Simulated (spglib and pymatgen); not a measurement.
A powder of Sm3Hg is hexagonal.

Simulated powder pattern, Cu Kα, λ = 1.54184 Å (kinematic, ideal powder, no thermal factors, no anomalous dispersion; the 18 strongest lines at most, above 1 %, up to 2θ = 90°):

```tsv
2θ (°)	I/Imax (%)
14.61	3.4
29.47	24
32.71	25
33.80	100
42.79	2.2
44.60	16
48.00	1.2
52.28	19
59.09	20
61.16	2.8
63.05	21
63.72	15
68.55	2.9
71.11	3.6
76.34	3.2
82.79	7.5
84.60	2.3
86.88	13
```

Problem. What lattice and cell parameters give these lines?

Solution. Centring P, a = 6.9991 Å, b = 6.9991 Å, c = 5.4753 Å, α = 90.00°, β = 90.00°, γ = 120.00°. Lines: 14.61° (1 0 -1 0), 29.47° (2 0 -2 0), 32.71° (0002), 33.80° (2 0 -2 1), 42.79° (2 1 -3 1), 44.60° (2 0 -2 2), 48.00° (3 0 -3 1), 52.28° (2 2 -4 0), 59.09° (2 0 -2 3), 61.16° (4 0 -4 0), 63.05° (2 2 -4 2), 63.72° (4 0 -4 1), 68.55° (0004), 71.11° (4 0 -4 2), 76.34° (2 0 -2 4), 82.79° (4 0 -4 3), 84.60° (4 2 -6 0), 86.88° (4 2 -6 1). The structure behind the pattern has space group P6₃/mmc (No. 194); the lines alone need not fix it.

Coordinates from mp-980429 of the Materials Project (computed, not measured). (spglib and pymatgen; tolerance 0.01 Å.)
